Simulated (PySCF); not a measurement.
Gas-phase reaction: 2 CH₃SiH ⇌ SiH₄ + H₃SiCCH

Energies from PySCF, thermal terms from the rigid-rotor harmonic-oscillator model, ideal gas at 1 bar. † marks an energy on the PBE0/def2-TZVP geometry and frequencies; other levels use their own. CCSD(T) freezes the core. All species are closed-shell singlets. CH₃SiH: computed as isolated molecules; such fragments, hydroxides, amides, oligomers or adducts are transient or little studied in the gas. CCSD(T) isn't extrapolated to the basis-set limit.

PBE/def2-SVP gives ΔH°(298 K) = -123 kJ.

Q: What do PBE0/def2-QZVP†, ωB97X-V/def2-TZVP†, CCSD(T)/def2-TZVPP† give?

A: PBE0/def2-QZVP†: -130 kJ; ωB97X-V/def2-TZVP†: -153 kJ; CCSD(T)/def2-TZVPP†: -151 kJ. For scale, ΔH°(298 K) is -123 kJ at this level, -134 kJ at ωB97M-V/def2-TZVP†, and runs from -210 to -118 kJ over the 20 levels computed († marks an energy on the PBE0/def2-TZVP geometry).
